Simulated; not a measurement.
A relaxation of cell and atoms of MgMnO3 (R-3, 10 atoms in the cell) with the program.

Level of theory: LDA (PW92), default PAW files made with PBE (plane waves).

```
CELL_PARAMETERS angstrom
      2.55497     1.47511     4.71504
     -2.55497     1.47511     4.71504
      0.00000    -2.95022     4.71504
ATOMIC_POSITIONS crystal
  Mg 0.35537 0.35537 0.35537
  Mg 0.64463 0.64463 0.64463
  O  0.22174 0.56249 0.95095
  O  0.95095 0.22174 0.56249
  O  0.56249 0.95095 0.22174
  O  0.77826 0.43751 0.04905
  O  0.04905 0.77826 0.43751
  O  0.43751 0.04905 0.77826
  Mn 0.14640 0.14640 0.14640
  Mn 0.85360 0.85360 0.85360
```
Moments meant for the start (each program seeds them in its own way; μB, in the order of the atoms Mg Mg O O O O O O Mn Mn): 0.0 0.0 0.0 0.0 0.0 0.0 0.0 0.0 4.0 4.0.

Reference input (self-consistent single point, DFT, LDA (PW92), plane waves, default PAW files made with PBE): basis.ecutwfc = 420 eV; kpoints.mp_grid.grid = 5 5 5; hamiltonian.xc = lda; hamiltonian.pseudopotentials = {kind: paw} (the program's default PAW files); magnetization.spin_polarized = true; scf.occupations.method = gaussian; scf.occupations.width = 0.272 eV. This run's input differs from it in these lines:

Input for the program:
```diff
@@ -17,3 +17,3 @@
 basis:
-  ecutwfc: 420.0
+  ecutwfc: 250.0
 kpoints:
@@ -31,2 +31,4 @@
     width: 0.272
+relax:
+  cell: {}
 output:
```

The program printed (abridged):

```
   [... SCF lines of the steps left out ...]
relax step   1: F+E_penalty+E_count = -14807.41000571 eV  Δ(F+E_penalty+E_count) = +0.000e0 eV  max|allowed force component| = 1.204e0 eV/Å  Δτ_max = 0.0000 Å  P = -26.178 GPa  Ω = 106.622 Å³  (13 SCF iters, dr2 threshold 1.00e-7 eV, accepted)
relax step   2: F+E_penalty+E_count = -14813.98500903 eV  Δ(F+E_penalty+E_count) = -6.575e0 eV  max|allowed force component| = 1.352e0 eV/Å  Δτ_max = 0.0544 Å  P = +22.431 GPa  Ω = 97.541 Å³  energy of the carried Pulay correction = +6.295e0 eV  (11 [...]
   [... lines left out ...]
relax step  49: F+E_penalty+E_count = -14809.37311744 eV  Δ(F+E_penalty+E_count) = -8.124e-3 eV  max|allowed force component| = 4.424e-4 eV/Å  Δτ_max = 0.0001 Å  P = -0.009 GPa  Ω = 91.830 Å³  energy of the carried Pulay correction = +8.119e-3 eV  [...]
relax step  50: F+E_penalty+E_count = -14809.35608935 eV  Δ(F+E_penalty+E_count) = +1.703e-2 eV  max|allowed force component| = 3.607e-3 eV/Å  Δτ_max = 0.0000 Å  P = -0.002 GPa  Ω = 91.830 Å³  stress off target by 4.97e-3 GPa  SCF on the basis [...]
basis re-selected at this cell: Δ(F+E_penalty+E_count) = +1.703e-2 eV, ΔP = +0.008 GPa vs the last step
the relaxation is at rest under the 6 symmetry operations that the run kept from its start: a minimum is not shown …
the relaxation's final electronic state is not compared with the one that a single-point calculation of its input finds at the relaxed geometry …
   [... lines left out ...]
WARN: an SCF from antiferromagnetic starting moments (0.00, 0.00, 0.00, 0.00, 0.00, 0.00, 0.00, 0.00, -4.00, 4.00 Bohr magnetons, atom by atom) was not made, …
Absolute magnetization: 6.1554 μB (∫|ρ↑−ρ↓|, with the PAW one-centre terms)
Free energy (F): -14809.356089 eV
Fermi energy:    10.519390 eV
  cell:  # Å, volume = 91.8304 Å³
   [... lines left out ...]
    - { symbol: O, position: [0.04575368079313197, 0.7832051460225025, 0.43765891278620184] }
    - { symbol: O, position: [0.43765891278620184, 0.04575368079313208, 0.7832051460225022] }
    - { symbol: Mn, position: [0.1585948309058062, 0.1585948309058062, 0.15859483090580614] }
    - { symbol: Mn, position: [0.8414051690941939, 0.8414051690941939, 0.841405169094194] }
```

The run converged. 

Summary of the result:
* **Free energy E − TS (on the zero of these files)**: -14809.3561 eV
* **Pressure**: 0.00 GPa
* **Largest force (vector length)**: 0.004 eV/Å
* **Size of the cell's spin moment**: 6.00 μB
* **Final cell**: a = 5.2857 Å, b = 5.2857 Å, c = 5.2857 Å, α = 54.82°, β = 54.82°, γ = 54.82°
* **Final volume per atom**: 9.18 Å³
* **Relaxation steps**: 50

The starting cell was generated: these elements placed on a structure prototype, without a prior relaxation; it need not be a known phase or ordering of this composition. Its lattice was rescaled by a random factor within 2.5 % of one. The magnetic order is the one reached from the typed start; others were not searched systematically. The program warned that, by what it read of turns of the moments, another magnetic order lies lower. The relaxation keeps the symmetry of its start, so its end need not be a minimum. The program's pressure includes its estimate of the finite-basis (Pulay) stress. Without the estimate this run gives -121.24 GPa. The cutoff lies below the one recommended for these files.

Cost on one core of a shared machine: roughly 5 min.
